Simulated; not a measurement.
A run for the program: U-CCSD(T)/cc-pVTZ on CHF3 (SMILES FC(F)F), a point of a bond scan (R = 2.680 Å).

Input for the program:
```yaml
crystal:
  periodic: [false, false, false]
  atoms:
    - {symbol: F, position_ang: [2.22128569, -1.19809711, -0.54334865]}
    - {symbol: C, position_ang: [0.00642121, 0.02741019, 0.33826931]}
    - {symbol: F, position_ang: [-1.05857462, -0.68586080, -0.05315646]}
    - {symbol: F, position_ang: [-0.06256475, 1.24010295, -0.22812539]}
    - {symbol: H, position_ang: [0.02704591, 0.11545069, 1.42477780]}
basis:
  gaussian:
    orbitals: cc-pVTZ
correlation: {method: ccsd_t, electrons: outside_noble_gas}
scf: {omitted_lower_state_checks: [cluster_reference]}
magnetization: {spin_polarized: true, initial_magnetization: 0}
```

The head of its log:

```
WARN dft: RAYON_NUM_THREADS=1 ignored (pool sized by the plan → 1); use --threads N
Functional definition: HF
these checks for a lower state are left out or cut short: cluster_reference
integrals: 0.41 GiB planned
826 factors; integrals over basis functions are off by at most 1.1e-3 eV
mean field: 0.38 GiB planned
mean field evaluation 1: about -9153.9242 eV, gradient 3.9e1 eV
mean field evaluation 2: about -9153.9293 eV, gradient 3.9e1 eV
mean field evaluation 4: about -9160.0839 eV, gradient 1.0e1 eV
mean field evaluation 8: about -9160.5671 eV, gradient 9.1e-2 eV
mean field evaluation 16: about -9160.5651 eV, gradient 5.5e-4 eV
mean field evaluation 32: about -9163.8190 eV, gradient 5.3e-2 eV
mean field evaluation 64: about -9163.8155 eV, gradient 7.4e-7 eV
mean field evaluation 96: about -9163.6558 eV, gradient 1.7e-6 eV
mean field evaluation 128: about -9163.8099 eV, gradient 7.3e-2 eV
mean field evaluation 160: about -9163.6558 eV, gradient 3.1e-6 eV
mean field evaluation 192: about -9160.5651 eV, gradient 1.4e-2 eV
mean field -9163.81549239 eV, -336.7640078882 hartree, gradient 1.8e-6 eV, S^2 0.977381; 15 other end points of the search recorded, 0 dependent functions left out
4 core orbitals not correlated
reference -9163.81549239 eV, -336.7640078882 hartree; 13, 13 occupied and 117, 117 virtual orbitals, 826 factors
```

**Question.** Give the final energy of this run.

**Answer.** -337.6563 hartree (reference determinant -336.7640, T1 diagnostic 0.027). Its determinant has ⟨S²⟩ = 0.98, a mixture of spin states.
